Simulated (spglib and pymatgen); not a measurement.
A powder of Ba₄IrO₆ is trigonal.

Simulated powder pattern, Cu Kα, λ = 1.54184 Å (kinematic, ideal powder, no thermal factors, no anomalous dispersion; the 18 strongest lines at most, above 1 %, up to 2θ = 90°):

```json
[
 {"2θ (°)": "17.11", "I/Imax (%)": "16"},
 {"2θ (°)": "17.21", "I/Imax (%)": "21"},
 {"2θ (°)": "27.23", "I/Imax (%)": "57"},
 {"2θ (°)": "29.81", "I/Imax (%)": "14"},
 {"2θ (°)": "30.04", "I/Imax (%)": "100"},
 {"2θ (°)": "34.62", "I/Imax (%)": "30"},
 {"2θ (°)": "37.00", "I/Imax (%)": "9.9"},
 {"2θ (°)": "38.91", "I/Imax (%)": "32"},
 {"2θ (°)": "39.04", "I/Imax (%)": "7.9"},
 {"2θ (°)": "40.98", "I/Imax (%)": "29"},
 {"2θ (°)": "46.29", "I/Imax (%)": "8.6"},
 {"2θ (°)": "51.64", "I/Imax (%)": "10"},
 {"2θ (°)": "53.20", "I/Imax (%)": "26"},
 {"2θ (°)": "53.34", "I/Imax (%)": "16"},
 {"2θ (°)": "59.37", "I/Imax (%)": "11"},
 {"2θ (°)": "62.43", "I/Imax (%)": "11"},
 {"2θ (°)": "75.71", "I/Imax (%)": "8.6"},
 {"2θ (°)": "81.29", "I/Imax (%)": "13"}
]
```

Problem. Assign Miller indices and find the cell.

Solution. Centring R, a = b = 10.306 Å, c = 12.727 Å, α = β = 90.00°, γ = 120.00°. Lines: 17.11° (0 1 -1 2), 17.21° (1 1 -2 0), 27.23° (1 1 -2 3), 29.81° (1 0 -1 4), 30.04° (3 0 -3 0), 34.62° (0 2 -2 4), 37.00° (1 3 -4 1), 38.91° (2 1 -3 4), 39.04° (3 1 -4 2), 40.98° (2 2 -4 3), 46.29° (1 1 -2 6), 51.64° (1 4 -5 3)+(4 1 -5 3), 53.20° (3 2 -5 4), 53.34° (3 3 -6 0), 59.37° (0 5 -5 4), 62.43° (6 0 -6 0), 75.71° (2 3 -5 8), 81.29° (3 5 -8 4)+(7 0 -7 4). The structure behind the pattern has space group R-3c, hexagonal axes (No. 167); the lines alone need not fix it.

Coordinates from mp-754684 of the Materials Project (computed, not measured). Analysis: spglib and pymatgen, 0.01 Å.
